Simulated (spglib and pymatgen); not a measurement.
**Mg₂TiO₄ in P4₁22**

```cif
data_Mg8O16Ti4
_chemical_formula_sum 'Mg8 Ti4 O16'
_space_group_name_H-M_alt 'P4122'
_space_group_IT_number 91
_space_group_name_Hall 'P 4w 2c'
_cell_length_a 5.98006
_cell_length_b 5.98006
_cell_length_c 8.39823
_cell_angle_alpha 90.000
_cell_angle_beta 90.000
_cell_angle_gamma 90.000
loop_
_atom_site_label
_atom_site_type_symbol
_atom_site_symmetry_multiplicity
_atom_site_Wyckoff_symbol
_atom_site_fract_x
_atom_site_fract_y
_atom_site_fract_z
_atom_site_occupancy
Mg1 Mg 4 a 0.00000 0.24762 0.00000 1
Mg2 Mg 4 c 0.25214 0.25214 0.37500 1
Ti1 Ti 4 b 0.50000 0.76295 0.50000 1
O1 O 8 d 0.73784 0.02621 0.00250 1
O2 O 8 d 0.51717 0.26047 0.23377 1
```

How many optical modes are there at Γ, of which symmetry, and which show in IR and Raman spectra?

Point group 422, 28 atoms in the primitive cell, 84 modes. Γ = 9A1 + 12A2 + 10B1 + 11B2 + 21E. Acoustic: A2 + E. IR active: 11A2 + 20E. Raman active: 9A1 + 10B1 + 11B2 + 20E. Silent: none. (Labels as in phonopy's character tables, standard setting.)

Structure: Materials Project mp-757031, relaxed with DFT. Worked out with spglib and pymatgen to 0.01 Å.
